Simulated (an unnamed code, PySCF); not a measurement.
The pair A = CH3F (SMILES CF) (first 5 atoms), B = AsH3 (SMILES [AsH3]); geometry from B3LYP-D3(BJ)/def2-TZVP.
(charge 0, multiplicity 1):
```xyz
9

C     -0.3050    -0.3071    -0.5698
F      0.7323    -0.8294     0.1993
H      0.1206     0.3555    -1.3240
H     -0.8341    -1.1327    -1.0469
H     -0.9774     0.2462     0.0861
As     0.0326     0.1291     3.2049
H      0.3120    -1.3620     3.3307
H      0.0960     0.3346     4.7164
H      1.5087     0.4586     3.0327
```

Rows in 6-31G* carry no dispersion term and start afresh at each structure (6-31G* with six Cartesian d functions); the Pople sets are all-electron and without relativity.

Programs: the unnamed code with Gaussian orbitals; PySCF for 6-31G* rows.

Total energies (hartree), monomers frozen at their geometry in the pair:

```tsv
structure	HF/6-31G*	B3LYP/6-31G*	B3LYP/def2-TZVPPD
AB	-2374.6657139	-2377.1565446	-2377.5220439
A in the pair's basis	-139.0360096	-139.7372477	-139.8099126
B in the pair's basis	-2235.6298503	-2237.4190198	-2237.7118483
A	-139.0338539	-139.7336906	-139.8098788
B	-2235.6298208	-2237.4189743	-2237.7116984
```

Question: Work out the interaction energy without and with the counterpoise correction, and the superposition error, for each level.

Answer: 
E(AB) − E(A) − E(B), times 627.509 kcal/mol, with the monomers in their own basis and then in the pair's basis:
- HF/6-31G*: -1.28 uncorrected, 0.09 corrected; the monomers gain 1.37 kcal/mol from borrowed functions
- B3LYP/6-31G*: -2.43 uncorrected, -0.17 corrected; the monomers gain 2.26 kcal/mol from borrowed functions
- B3LYP/def2-TZVPPD: -0.29 uncorrected, -0.18 corrected; the monomers gain 0.12 kcal/mol from borrowed functions
